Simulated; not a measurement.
Defect: interstitial H in CaZnF4 (I4_1/a), charge state +1. Level of theory: PBE, PAW (plane waves to 420 eV).

96-site cell at the relaxed PBE lattice, the Γ point alone, smearing 0.01 eV, spin-restricted, no finite-size correction. No zero-point or tunnelling terms. The charge state is imposed; whether it is stable for some Fermi level was not computed. Sites that were not tried may lie lower. The start lies 0.16 eV above the lowest site run (PBE).

One image of a converged migration path:

```yaml
crystal:
  lattice:
    - [10.68914, 0.00000, 0.00000]
    - [0.00000, 10.68914, 0.00000]
    - [0.00000, 0.00000, 11.22828]
  atoms:
    - { symbol: Ca, position: [0.97640, 0.25613, 0.26701] }
    - { symbol: Ca, position: [0.00035, 0.75451, 0.24904] }
    - { symbol: Ca, position: [0.49876, 0.24827, 0.24982] }
    - { symbol: Ca, position: [0.49783, 0.75137, 0.25069] }
    - { symbol: Ca, position: [0.99801, 0.99523, 0.99600] }
    - { symbol: Ca, position: [0.99778, 0.49979, 0.99908] }
    - { symbol: Ca, position: [0.50039, 0.99548, 0.00143] }
    - { symbol: Ca, position: [0.50361, 0.50331, 0.00285] }
    - { symbol: Zn, position: [0.25034, 0.00267, 0.25275] }
    - { symbol: Zn, position: [0.24962, 0.50190, 0.25061] }
    - { symbol: Zn, position: [0.74963, 0.00220, 0.24717] }
    - { symbol: Zn, position: [0.74501, 0.50814, 0.24678] }
    - { symbol: Zn, position: [0.28838, 0.26783, 0.94957] }
    - { symbol: Zn, position: [0.25083, 0.74595, 0.99585] }
    - { symbol: Zn, position: [0.74874, 0.25092, 0.99897] }
    - { symbol: Zn, position: [0.74926, 0.75058, 0.00006] }
    - { symbol: F, position: [0.38789, 0.08139, 0.16527] }
    - { symbol: F, position: [0.38320, 0.58490, 0.16376] }
    - { symbol: F, position: [0.89033, 0.08726, 0.16596] }
    - { symbol: F, position: [0.88677, 0.58511, 0.16614] }
    - { symbol: F, position: [0.40412, 0.12934, 0.41118] }
    - { symbol: F, position: [0.40861, 0.63226, 0.41241] }
    - { symbol: F, position: [0.90823, 0.13604, 0.42100] }
    - { symbol: F, position: [0.91121, 0.63893, 0.41435] }
    - { symbol: F, position: [0.12591, 0.38740, 0.16663] }
    - { symbol: F, position: [0.11877, 0.92008, 0.15840] }
    - { symbol: F, position: [0.61728, 0.41155, 0.16524] }
    - { symbol: F, position: [0.62087, 0.90921, 0.16215] }
    - { symbol: F, position: [0.07873, 0.37195, 0.41641] }
    - { symbol: F, position: [0.08912, 0.87477, 0.40774] }
    - { symbol: F, position: [0.57833, 0.36406, 0.41773] }
    - { symbol: F, position: [0.58558, 0.87144, 0.41294] }
    - { symbol: F, position: [0.15273, 0.18202, 0.07997] }
    - { symbol: F, position: [0.12215, 0.65569, 0.08823] }
    - { symbol: F, position: [0.62182, 0.15911, 0.08851] }
    - { symbol: F, position: [0.62343, 0.65916, 0.09148] }
    - { symbol: F, position: [0.33375, 0.36712, 0.33362] }
    - { symbol: F, position: [0.33547, 0.86769, 0.33599] }
    - { symbol: F, position: [0.82536, 0.37738, 0.34435] }
    - { symbol: F, position: [0.83805, 0.87250, 0.33647] }
    - { symbol: F, position: [0.38722, 0.33569, 0.08037] }
    - { symbol: F, position: [0.38297, 0.83135, 0.08417] }
    - { symbol: F, position: [0.88190, 0.33605, 0.09018] }
    - { symbol: F, position: [0.88353, 0.83631, 0.08541] }
    - { symbol: F, position: [0.15878, 0.14614, 0.31814] }
    - { symbol: F, position: [0.15935, 0.63181, 0.33401] }
    - { symbol: F, position: [0.66377, 0.13328, 0.33703] }
    - { symbol: F, position: [0.65869, 0.63485, 0.33920] }
    - { symbol: Ca, position: [0.24632, 0.99455, 0.74595] }
    - { symbol: Ca, position: [0.24567, 0.50374, 0.74387] }
    - { symbol: Ca, position: [0.74706, 0.99959, 0.75178] }
    - { symbol: Ca, position: [0.74851, 0.50186, 0.75214] }
    - { symbol: Ca, position: [0.24452, 0.25290, 0.49678] }
    - { symbol: Ca, position: [0.24692, 0.75062, 0.49760] }
    - { symbol: Ca, position: [0.74326, 0.25285, 0.50442] }
    - { symbol: Ca, position: [0.74618, 0.75240, 0.49985] }
    - { symbol: Zn, position: [0.99643, 0.24952, 0.74998] }
    - { symbol: Zn, position: [0.99723, 0.74967, 0.74966] }
    - { symbol: Zn, position: [0.50395, 0.23808, 0.73490] }
    - { symbol: Zn, position: [0.49925, 0.74849, 0.74696] }
    - { symbol: Zn, position: [0.99541, 0.99725, 0.50103] }
    - { symbol: Zn, position: [0.99188, 0.50526, 0.50312] }
    - { symbol: Zn, position: [0.49452, 0.00011, 0.49865] }
    - { symbol: Zn, position: [0.49707, 0.50200, 0.50038] }
    - { symbol: F, position: [0.12954, 0.33650, 0.66483] }
    - { symbol: F, position: [0.12423, 0.83906, 0.65804] }
    - { symbol: F, position: [0.63013, 0.34271, 0.66485] }
    - { symbol: F, position: [0.62867, 0.84092, 0.66227] }
    - { symbol: F, position: [0.16100, 0.38686, 0.90981] }
    - { symbol: F, position: [0.15880, 0.87612, 0.91037] }
    - { symbol: F, position: [0.66126, 0.38431, 0.91568] }
    - { symbol: F, position: [0.66151, 0.88054, 0.91303] }
    - { symbol: F, position: [0.36014, 0.16131, 0.66139] }
    - { symbol: F, position: [0.36475, 0.66313, 0.66173] }
    - { symbol: F, position: [0.86148, 0.16314, 0.66714] }
    - { symbol: F, position: [0.86512, 0.66281, 0.66321] }
    - { symbol: F, position: [0.33847, 0.10419, 0.90771] }
    - { symbol: F, position: [0.33610, 0.60931, 0.91247] }
    - { symbol: F, position: [0.83754, 0.11663, 0.91648] }
    - { symbol: F, position: [0.83719, 0.61774, 0.91504] }
    - { symbol: F, position: [0.36407, 0.41306, 0.58570] }
    - { symbol: F, position: [0.36417, 0.91087, 0.58567] }
    - { symbol: F, position: [0.86518, 0.41292, 0.59099] }
    - { symbol: F, position: [0.86200, 0.91443, 0.58674] }
    - { symbol: F, position: [0.08748, 0.11841, 0.83730] }
    - { symbol: F, position: [0.08543, 0.61886, 0.83614] }
    - { symbol: F, position: [0.58749, 0.11854, 0.83901] }
    - { symbol: F, position: [0.58580, 0.61872, 0.83829] }
    - { symbol: F, position: [0.12974, 0.08792, 0.57991] }
    - { symbol: F, position: [0.12869, 0.58946, 0.58571] }
    - { symbol: F, position: [0.61749, 0.09605, 0.59229] }
    - { symbol: F, position: [0.62734, 0.59060, 0.58843] }
    - { symbol: F, position: [0.40603, 0.36500, 0.83384] }
    - { symbol: F, position: [0.40906, 0.87606, 0.83613] }
    - { symbol: F, position: [0.90988, 0.38013, 0.84031] }
    - { symbol: F, position: [0.91007, 0.88212, 0.83624] }
    - { symbol: H, position: [0.16079, 0.25896, 0.12942] }
```
Cell charge +1.

### Question
Which atoms (counted from 1) feel the largest forces?

### Answer

```tsv
atom	element	Fx	Fy	Fz (eV/Å)
97	H	-0.18	0.41	-0.21
45	F	-0.04	-0.07	0.15
25	F	0.08	-0.13	-0.02
```
